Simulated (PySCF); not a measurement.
Ga(H)(Et)(OH) (C2H7GaO), SMILES [CH2](C)[GaH][OH]. Heavy atoms are numbered as in [GaH:1]([CH2:3][CH3:4])[OH:10]. Hydrogens are named by the atom that carries them.

Geometry optimised at B3LYP-D3(BJ)/def2-SVP. The structure was generated by enumeration; whether it is a known compound was not checked. The values are those of a single conformer.

Computed with PBE/def2-TZVP run with PySCF.

ESP charges are fitted to the potential on shells at 1.4 to 2.0 van der Waals radii. Atomic charges (e), one atom of each kind:

```tsv
atom	IAO	ESP fit	meta-Löwdin
Ga1 (GaH)	0.75	0.64	0.58
H on Ga1	-0.13	-0.18	-0.06
C3 (CH2)	-0.55	-0.27	-0.41
C4 (CH3)	-0.42	0.09	-0.33
H on C3	0.15	0.04	0.12
H on C4	0.14	-0.02	0.11
O10 (OH)	-0.72	-0.68	-0.68
H on O10	0.34	0.35	0.33
```
